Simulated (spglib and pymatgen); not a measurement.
## KY$_{3}$F$_{10}$: a form to analyse

Space group Fm-3m (No. 225); a = b = c = 11.531 Å, α = β = γ = 90.00°

```csv
atom,site,symmetry,x,y,z
K,8c,-43m,0.2500,0.2500,0.2500
Y,24e,4m.m,0.0000,0.0000,0.2401
F,32f,.3m,0.1122,0.1122,0.1122
F,48i,m.m2,0.1659,0.1659,0.5000
```

**Question.** List the strongest reflections for Co Kα radiation (λ = 1.79026 Å).

**Answer.** Simulated powder pattern, Co Kα, λ = 1.79026 Å (kinematic, ideal powder, no thermal factors, no anomalous dispersion; the 30 strongest lines at most, above 1 %, up to 2θ = 90°):

| 2θ (°) | I/Imax (%) | hkl |
|---|---|---|
| 15.45 | 3.3 | (111) |
| 17.86 | 14 | (200) |
| 25.37 | 18 | (220) |
| 31.20 | 100 | (222) |
| 36.18 | 35 | (400) |
| 47.58 | 14 | (333)+(511) |
| 52.10 | 55 | (440) |
| 54.68 | 8.1 | (531) |
| 55.52 | 9.1 | (442)+(600) |
| 58.81 | 1.6 | (620) |
| 61.99 | 60 | (622) |
| 65.07 | 12 | (444) |
| 67.34 | 3.8 | (551)+(711) |
| 68.09 | 3.1 | (640) |
| 71.03 | 3.6 | (642) |
| 76.79 | 9.3 | (800) |
| 78.91 | 1.2 | (733) |
| 85.18 | 20 | (662) |
| 87.95 | 11 | (840) |

Coordinates from mp-2943 of the Materials Project (computed, not measured). By spglib and pymatgen, symprec 0.01 Å.
